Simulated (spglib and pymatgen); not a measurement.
```cif
data_Ba4Hg24
_chemical_formula_sum 'Ba4 Hg24'
_space_group_name_H-M_alt 'Pnma'
_space_group_IT_number 62
_space_group_name_Hall '-P 2ac 2n'
_cell_length_a 13.74621
_cell_length_b 5.39611
_cell_length_c 10.59170
_cell_angle_alpha 90.000
_cell_angle_beta 90.000
_cell_angle_gamma 90.000
loop_
_atom_site_label
_atom_site_type_symbol
_atom_site_symmetry_multiplicity
_atom_site_Wyckoff_symbol
_atom_site_fract_x
_atom_site_fract_y
_atom_site_fract_z
_atom_site_occupancy
Ba1 Ba 4 c 0.31711 0.25000 0.37172 1
Hg1 Hg 4 c 0.00602 0.25000 0.89134 1
Hg2 Hg 4 c 0.18823 0.75000 0.23463 1
Hg3 Hg 4 c 0.34136 0.25000 0.01046 1
Hg4 Hg 4 c 0.13356 0.25000 0.11315 1
Hg5 Hg 4 c 0.09940 0.25000 0.64069 1
Hg6 Hg 4 c 0.04095 0.25000 0.36652 1
```

Problem. Compute the powder pattern for Co Kα radiation (λ = 1.79026 Å).

Solution. Simulated powder pattern, Co Kα, λ = 1.79026 Å (kinematic, ideal powder, no thermal factors, no anomalous dispersion; the 30 strongest lines at most, above 1 %, up to 2θ = 90°):

```
2θ (°)  d (Å)  I/Imax (%)       hkl
------  -----  ----------  --------
20.87   4.942         9.2     (102)
35.27   2.954          15     (013)
35.76   2.916         100     (312)
35.98   2.899          74     (410)
36.11   2.888          35     (113)
37.33   2.797          18     (303)
38.51   2.714          24     (213)
38.75   2.698          93     (020)
39.52   2.648          13     (004)
42.48   2.471          22     (204)
43.04   2.440          11     (502)
44.06   2.387          21     (511)
46.00   2.291         9.5     (600)
46.96   2.247          58     (214)
47.48   2.223          27     (512)
54.90   1.942          13     (323)
56.54   1.890         9.4     (024)
58.18   1.841          12     (702)
58.84   1.822          18     (224)
59.29   1.810         8.8     (522)
61.67   1.746         8.2     (620)
68.21   1.596          17     (332)
68.35   1.594          12     (430)
69.24   1.575          26     (316)
72.11   1.521          13     (722)
75.98   1.454          15     (234)
76.38   1.448         7.3     (532)
83.14   1.349          12     (040)
85.26   1.322         8.5  (10 1 1)
89.59   1.270         7.4     (725)
```

The structure is the DFT-relaxed one (GGA, GGA+U or r2SCAN) of Materials Project entry mp-1193593. Worked out with spglib and pymatgen to 0.01 Å.
